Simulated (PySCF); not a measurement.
Gas-phase reaction: Al(CH3)3 + 2 F → Al(CH3)2F + CHF + H2

Computed with PySCF and rigid-rotor harmonic-oscillator thermochemistry at 1 bar. † marks an energy on the PBE0/def2-TZVP geometry and frequencies; other levels use their own. 6-31G* has spherical d functions here. Open shells (unrestricted): F (multiplicity 2, electronic degeneracy 6); the rest are closed-shell singlets. Spin-orbit splitting is ignored; it lowers the true energy and changes the entropy of F. B3LYP is the form with VWN-RPA correlation. Methyl groups turn as free rotors in Al(CH3)3, Al(CH3)2F. Al(CH3)2F, CHF: computed as isolated molecules; such fragments, hydroxides, amides, oligomers or adducts are transient or little studied in the gas. The harmonic model lacks anharmonicity and excited electronic states, which grow with temperature; levels with a mode under 35 cm⁻¹ are left out.

```json
[
 {"level": "B3LYP/6-31G*", "ΔE electronic, kJ": "-384", "ΔH°(298 K), kJ": "-406", "ΔS°(298 K), J/K": "18", "ΔG°(2000 K), kJ": "-437"},
 {"level": "BLYP/def2-TZVP†", "ΔE electronic, kJ": "-422", "ΔH°(298 K), kJ": "-444", "ΔS°(298 K), J/K": "18", "ΔG°(2000 K), kJ": "-474"},
 {"level": "HF/6-31G*", "ΔE electronic, kJ": "-151", "ΔH°(298 K), kJ": "-174", "ΔS°(298 K), J/K": "18", "ΔG°(2000 K), kJ": "-206"},
 {"level": "HF/def2-TZVP†", "ΔE electronic, kJ": "-168", "ΔH°(298 K), kJ": "-190", "ΔS°(298 K), J/K": "18", "ΔG°(2000 K), kJ": "-220"},
 {"level": "PBE/def2-SVP", "ΔE electronic, kJ": "-402", "ΔH°(298 K), kJ": "-423", "ΔS°(298 K), J/K": "18", "ΔG°(2000 K), kJ": "-453"},
 {"level": "PBE/def2-TZVP†", "ΔE electronic, kJ": "-400", "ΔH°(298 K), kJ": "-423", "ΔS°(298 K), J/K": "18", "ΔG°(2000 K), kJ": "-453"},
 {"level": "PBE0/def2-SVP†", "ΔE electronic, kJ": "-331", "ΔH°(298 K), kJ": "-353", "ΔS°(298 K), J/K": "18", "ΔG°(2000 K), kJ": "-384"},
 {"level": "r2SCAN/def2-TZVP†", "ΔE electronic, kJ": "-362", "ΔH°(298 K), kJ": "-384", "ΔS°(298 K), J/K": "18", "ΔG°(2000 K), kJ": "-414"}
]
```
ΔH° is lowest at BLYP/def2-TZVP† and highest at HF/6-31G*. No reference value is set beside these.
